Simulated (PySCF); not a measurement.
Gas-phase reaction: SiCl + H3SiSiCl3 = 2 SiHCl + SiHCl2

Computed with PySCF and rigid-rotor harmonic-oscillator thermochemistry at 1 bar. † marks an energy on the PBE0/def2-TZVP geometry and frequencies; other levels use their own. CCSD(T) freezes the core. 6-31G* has spherical d functions here. Open shells (unrestricted): SiCl (multiplicity 2, electronic degeneracy 4), SiHCl2 (multiplicity 2); the rest are closed-shell singlets. Spin-orbit splitting is ignored; it lowers the true energy and changes the entropy of SiCl. B3LYP is the form with VWN-RPA correlation. H3SiSiCl3, SiHCl, SiHCl2: computed as isolated molecules; such fragments, hydroxides, amides, oligomers or adducts are transient or little studied in the gas. CCSD(T) isn't extrapolated to the basis-set limit. The harmonic model lacks anharmonicity and excited electronic states, which grow with temperature; levels with a mode under 35 cm⁻¹ are left out. Internal rotation in H3SiSiCl3 is treated as a harmonic vibration of one conformer, which makes the entropy rough.

ΔH° and ΔS° at 298 K: B3LYP/6-31G* 246 kJ, 187 J/K; B3LYP/def2-TZVP† 240 kJ, 184 J/K; BLYP/def2-TZVP† 220 kJ, 184 J/K; CCSD(T)/def2-SVP† 261 kJ, 184 J/K; HF/6-31G* 246 kJ, 190 J/K.

**Question.** With the heat capacities included, give log10 K (1 bar) at 600, 1000, 1400, 1600, 2500 K from B3LYP/6-31G*, B3LYP/def2-TZVP†, BLYP/def2-TZVP†, CCSD(T)/def2-SVP†, HF/6-31G*.

**Answer.** 
| T (K) | B3LYP/6-31G* | B3LYP/def2-TZVP† | BLYP/def2-TZVP† | CCSD(T)/def2-SVP† | HF/6-31G* |
|---|---|---|---|---|---|
| 600 | -11.7 | -11.4 | -9.7 | -13.3 | -11.6 |
| 1000 | -3.4 | -3.3 | -2.3 | -4.4 | -3.3 |
| 1400 | 0.0 | 0.0 | 0.8 | -0.7 | 0.1 |
| 1600 | 1.1 | 1.1 | 1.7 | 0.4 | 1.2 |
| 2500 | 3.6 | 3.5 | 4.0 | 3.1 | 3.7 |
